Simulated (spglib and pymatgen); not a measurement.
Input:

```cif
data_DyRh2Si2
_chemical_formula_sum 'Dy1 Si2 Rh2'
_space_group_name_H-M_alt 'P 1'
_space_group_IT_number 1
_cell_length_a 5.73109
_cell_length_b 5.73109
_cell_length_c 5.73109
_cell_angle_alpha 138.760
_cell_angle_beta 138.760
_cell_angle_gamma 59.741
loop_
_space_group_symop_operation_xyz
  'x, y, z'
loop_
_atom_site_label
_atom_site_type_symbol
_atom_site_fract_x
_atom_site_fract_y
_atom_site_fract_z
_atom_site_occupancy
Dy1 Dy 0.00000 0.00000 0.00000 1
Si1 Si 0.62197 0.62197 0.00000 1
Si2 Si 0.37803 0.37803 0.00000 1
Rh1 Rh 0.75000 0.25000 0.50000 1
Rh2 Rh 0.25000 0.75000 0.50000 1
```

Task: Reduce this cell to its standard setting and name the space group.

Result: Tetragonal, point group 4/mmm, Pearson symbol tI10; the primitive cell holds 5 atoms. Sites, in one of the equivalent choices of origin:

Space group I4/mmm (No. 139); a = 4.0366 Å, b = 4.0366 Å, c = 9.9395 Å, α = 90.00°, β = 90.00°, γ = 90.00°

```
atom  site  symmetry       x       y       z
----  ----  --------  ------  ------  ------
Dy      2a     4/mmm  0.0000  0.0000  0.0000
Si      4e       4mm  0.0000  0.0000  0.3780
Rh      4d      -4m2  0.0000  0.5000  0.2500
```

Structure: Materials Project mp-2893, relaxed with DFT. Worked out with spglib and pymatgen to 0.01 Å.
